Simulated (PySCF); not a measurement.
Gas-phase reaction: GaOH + H2 + 2 O ⇌ Ga(OH)3

Energies from PySCF (xtb for GFN2), thermal terms from the rigid-rotor harmonic-oscillator model, ideal gas at 1 bar. † marks an energy on the PBE0/def2-TZVP geometry and frequencies; other levels use their own. MP2 freezes the core. 6-31G* has spherical d functions here. Open shells (unrestricted): O (multiplicity 3, electronic degeneracy 9); the rest are closed-shell singlets. GFN2 has no spin-polarisation term. Spin-orbit splitting is ignored; it lowers the true energy and changes the entropy of O. Ga: all electrons, no relativistic terms. GaOH, Ga(OH)3: computed as isolated molecules; such fragments, hydroxides, amides, oligomers or adducts are transient or little studied in the gas. MP2 isn't extrapolated to the basis-set limit; its ΔH°(298 K) is -1083.2 kJ in def2-SVP and -1151.6 kJ in def2-TZVPP. The harmonic model lacks anharmonicity and excited electronic states, which grow with temperature; levels with a mode under 35 cm⁻¹ are left out. Warning, point group unlike the PBE0 one: GaOH (GFN2-xTB).

```tsv
level	ΔE electronic, kJ	ΔH°(298 K), kJ	ΔS°(298 K), J/K	ΔG°(600 K), kJ
GFN2-xTB	-1717	-1686	-363	-1468
HF/6-31G*	-621	-581	-388	-347
M06-2X/def2-TZVP†	-1136	-1098	-385	-866
MP2/def2-TZVPP†	-1190	-1152	-385	-919
PBE/def2-TZVP†	-1144	-1106	-385	-874
PBE0/def2-QZVP†	-1107	-1069	-385	-837
PBE0/def2-SVP†	-1098	-1060	-385	-827
PBE0/def2-TZVP	-1096	-1058	-385	-826
r2SCAN/def2-TZVP†	-1121	-1083	-385	-851
ωB97M-V/def2-TZVP†	-1105	-1067	-385	-835
```
ΔH° is lowest at GFN2-xTB and highest at HF/6-31G*. No reference value is set beside these.
